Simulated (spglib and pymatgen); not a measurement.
Gd₃Si₂S₈Br in C2/c

Space group C2/c (No. 15); a = 15.7517 Å, b = 7.5915 Å, c = 10.8620 Å, α = 90.00°, β = 99.40°, γ = 90.00°

```tsv
atom	site	symmetry	x	y	z
Gd	8f	1	0.3009	0.3760	0.3194
Gd	4e	2	0.0000	0.3710	0.2500
Si	8f	1	0.1573	0.4633	0.0240
S	8f	1	0.1421	0.2443	0.1407
S	8f	1	0.2170	0.0663	0.4129
S	8f	1	0.0668	0.6670	0.0351
S	8f	1	0.3550	0.0950	0.1697
Br	4e	2	0.0000	0.0139	0.7500
```

Problem. Decompose the zone-centre vibrations into irreducible representations and say which are IR or Raman active.

Solution. Point group 2/m, 28 atoms in the primitive cell, 84 modes. Γ = 20Ag + 22Bg + 20Au + 22Bu. Acoustic: Au + 2Bu. IR active: 19Au + 20Bu. Raman active: 20Ag + 22Bg. Silent: none. (Labels as in phonopy's character tables, standard setting.)

The structure is the DFT-relaxed one (GGA, GGA+U or r2SCAN) of Materials Project entry mp-1194050. (spglib and pymatgen; tolerance 0.01 Å.)
